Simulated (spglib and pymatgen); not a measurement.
```cif
data_Mn2Nb6S12
_chemical_formula_sum 'Mn2 Nb6 S12'
_space_group_name_H-M_alt 'P6322'
_space_group_IT_number 182
_space_group_name_Hall 'P 6c 2c'
_cell_length_a 5.84262
_cell_length_b 5.84262
_cell_length_c 12.56514
_cell_angle_alpha 90.000
_cell_angle_beta 90.000
_cell_angle_gamma 120.000
loop_
_atom_site_label
_atom_site_type_symbol
_atom_site_symmetry_multiplicity
_atom_site_Wyckoff_symbol
_atom_site_fract_x
_atom_site_fract_y
_atom_site_fract_z
_atom_site_occupancy
Mn1 Mn 2 c 0.33333 0.66667 0.25000 1
Nb1 Nb 4 f 0.66667 0.33333 0.00118 1
Nb2 Nb 2 a 0.00000 0.00000 0.00000 1
S1 S 12 i 0.33286 0.00194 0.37551 1
```

Problem. Compute the powder pattern for Cu Kα radiation (λ = 1.54184 Å).

Solution. Simulated powder pattern, Cu Kα, λ = 1.54184 Å (kinematic, ideal powder, no thermal factors, no anomalous dispersion; the 30 strongest lines at most, above 1 %, up to 2θ = 90°):

| 2θ (°) | d (Å) | I/Imax (%) | hkl |
|---|---|---|---|
| 14.10 | 6.283 | 75 | (0002) |
| 17.53 | 5.060 | 1.9 | (1 0 -1 0) |
| 18.91 | 4.694 | 9.7 | (1 0 -1 1) |
| 22.56 | 3.941 | 2.3 | (1 0 -1 2) |
| 27.65 | 3.226 | 4.8 | (1 0 -1 3) |
| 28.41 | 3.141 | 5.0 | (0004) |
| 30.60 | 2.921 | 37 | (1 1 -2 0) |
| 31.44 | 2.845 | 18 | (1 1 -2 1) |
| 33.84 | 2.649 | 51 | (1 1 -2 2) |
| 36.22 | 2.480 | 2.0 | (2 0 -2 1) |
| 37.54 | 2.396 | 10 | (1 1 -2 3) |
| 42.25 | 2.139 | 100 | (1 1 -2 4) |
| 43.20 | 2.094 | 4.2 | (0006) |
| 47.74 | 1.905 | 5.0 | (1 1 -2 5) |
| 53.87 | 1.702 | 14 | (1 1 -2 6) |
| 54.40 | 1.687 | 34 | (3 0 -3 0) |
| 56.49 | 1.629 | 12 | (3 0 -3 2) |
| 58.79 | 1.571 | 8.8 | (0008) |
| 60.54 | 1.529 | 2.2 | (1 1 -2 7) |
| 62.50 | 1.486 | 3.7 | (3 0 -3 4) |
| 63.71 | 1.461 | 4.5 | (2 2 -4 0) |
| 64.19 | 1.451 | 1.9 | (2 2 -4 1) |
| 65.62 | 1.423 | 7.4 | (2 2 -4 2) |
| 67.74 | 1.383 | 7.5 | (1 1 -2 8) |
| 71.19 | 1.324 | 20 | (2 2 -4 4) |
| 71.87 | 1.314 | 5.5 | (3 0 -3 6) |
| 80.10 | 1.198 | 4.4 | (2 2 -4 6) |
| 83.81 | 1.154 | 3.8 | (1 1 -2 10) |
| 84.24 | 1.149 | 19 | (3 0 -3 8) |
| 88.57 | 1.104 | 3.7 | (4 1 -5 0) |

The structure is the DFT-relaxed one (GGA, GGA+U or r2SCAN) of Materials Project entry mp-10199. By spglib and pymatgen, symprec 0.01 Å.
